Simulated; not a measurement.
Planning a run of the program on PbSe (Clausthalite). The input:

```yaml
crystal:
  lattice:
    - [0.0, 3.06065, 3.06065]
    - [3.06065, 0.0, 3.06065]
    - [3.06065, 3.06065, 0.0]
  atoms:
    - { symbol: Pb, position: [0.0, 0.0, 0.0] }
    - { symbol: Se, position: [0.5, 0.5, 0.5] }
kpoints:
  mp_grid: { grid: [6, 6, 6] }
hamiltonian:
  xc: pbe
  pseudopotentials: { kind: paw, paw: { folder: soft_1 } }
scf:
  occupations: { method: fixed }
gw:
  n_empty_bands: 93
  ecut_chi: 150
  qp_bands: [v1, c1]
  qp_kpoints: []
  bse:
    transition_bands: [v3, c4]
    qp_source: scissors
    spin: both
    broadening: 0.15
    e_max: 7
    de: 0.05
    n_excitons: 12
    scissors: 0.239
```

```sh
dft run input.yaml --threads 3 --pin off --max-ram 92160MiB --backend cuda --events-out ev --progress --plain --runs-dir out --devices 1 --max-vram 13GiB
```

Q: Estimate wall time and host memory on 1 × NVIDIA H100 80GB HBM3 (shared by 6 runs) with 3 threads of AMD EPYC 7R13 (Zen 3), shared host.

It took 23 s; on shared hardware allow 12 s to 46 s. Peak host memory was 1.4 GiB. The sizes that set the cost: 1139 plane waves a state, 16 irreducible k points, 108 bands summed, 259 plane waves in the screening, 2598 rows in the electron-hole matrix and 7 SCF cycles.

The kernel grows as the square of the matrix size, and full diagonalisation as its cube.

[Paths, hosts, dates, memory and timing lines, banners, echoed tables and standing remarks are left out of the program output.]

[Logs are printed without paths, hosts, clocks, repeated set-up lines and the standing remarks that a program may print on its own settings, such as how far it seeks lower states.]

[Runs of the session that timed out or met a known fault of the program may be left out.]

[Cells called generated may have been cut or substituted from an entry of the Crystallography Open Database or the Materials Project.]

[Hosts, paths, dates, database ids (printed as entryN), source tags and the programs' standing remarks are cut or masked in the printed files.]
